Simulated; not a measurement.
A run for the program: R-BLYP/def2-TZVPP on CH2BNO2 (SMILES O=C=NBO), a point of a torsion scan.

Input for the program:
```yaml
crystal:
  periodic: [false, false, false]
  atoms:
    - {symbol: O, position_ang: [2.78985302, 0.24312075, -0.77329935]}
    - {symbol: C, position_ang: [1.74324978, -0.04170180, -0.37377259]}
    - {symbol: N, position_ang: [0.70967494, -0.43183275, 0.06589396]}
    - {symbol: B, position_ang: [-0.67538217, -0.39049011, 0.39462421]}
    - {symbol: O, position_ang: [-1.40723537, 0.68181744, 0.10682623]}
    - {symbol: H, position_ang: [-1.14144726, -1.39504547, 0.79229503]}
    - {symbol: H, position_ang: [-1.61964610, 1.48155190, 0.56363271]}
basis:
  gaussian:
    orbitals: def2-TZVPP
hamiltonian:
  xc: {name: BLYP}
scf: {lower_state_search: off}
```

The log:

```
WARN dft: RAYON_NUM_THREADS=1 ignored (pool sized by the plan → 1); use --threads N
Functional definition: BLYP
these checks for a lower state are left out or cut short: stability, starts, cluster_reference, orbital_swaps, neighbouring_geometries, increment
integrals: 0.07 GiB planned
924 factors; their error is unknown
mean field: 0.61 GiB planned
mean field evaluation 1: about -7319.8195 eV, gradient 9.1e1 eV
mean field evaluation 2: about -7278.4975 eV, gradient 1.7e2 eV
mean field evaluation 4: about -7332.4306 eV, gradient 2.4e1 eV
mean field evaluation 8: about -7333.4363 eV, gradient 3.2e-1 eV
mean field evaluation 16: about -7333.4292 eV, gradient 8.9e-5 eV
mean field -7333.42918689 eV, -269.4985518415 hartree, gradient 3.8e-6 eV, S^2 0.000000; 0 other end points of the search recorded, 0 dependent functions left out
reference -7333.42950931 eV, -269.4985636899 hartree; 18, 18 occupied and 165, 165 virtual orbitals, 924 factors
Total energy: -7333.42950931 eV, -269.4985636899 hartree
Checks for a lower state left out: stability, starts, cluster_reference, orbital_swaps, neighbouring_geometries, increment
```

Self-consistency was reached.

Cost: roughly 1.3 core-seconds.
